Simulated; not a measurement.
# Ti$_{3}$Al: a form to analyse

```yaml
crystal:
  lattice:
    - [4.05123, 0.00000, 0.00000]
    - [0.00000, 4.05123, 0.00000]
    - [0.00000, 0.00000, 4.05123]
  atoms:
    - { symbol: Ti, position: [0.00000, 0.50000, 0.50000] }
    - { symbol: Ti, position: [0.50000, 0.50000, 0.00000] }
    - { symbol: Ti, position: [0.50000, 0.00000, 0.50000] }
    - { symbol: Al, position: [0.00000, 0.00000, 0.00000] }
```

Question: Give the reciprocal lattice vectors (with 2π) and the volume of the Brillouin zone.

Answer: rows in 1/Å:
```
1.5509  0.0000  0.0000
0.0000  1.5509  0.0000
0.0000  0.0000  1.5509
```

Zone volume 3.731 Å⁻³.

Question: Reduce the Γ-centred 11×11×11 Monkhorst–Pack mesh by symmetry and time reversal: how many points are left?

Answer: 56 of 1331.

Question: Which high-symmetry points and path would a band plot use?

Answer: Several could match; the one computed here: the path of Hinuma et al. (seekpath, lattice type cP2): Γ–X, X–M, M–Γ, Γ–R, R–X, R–M.

| point | k1 | k2 | k3 |
|---|---|---|---|
| Γ | 0.0000 | 0.0000 | 0.0000 |
| X | 0.0000 | 0.5000 | 0.0000 |
| M | 0.5000 | 0.5000 | 0.0000 |
| R | 0.5000 | 0.5000 | 0.5000 |

The structure was relaxed: PBE, not spin-polarised, no dispersion term. These elements were put into this structure type; it need not be a real phase. Analysis: spglib and pymatgen, 0.01 Å.
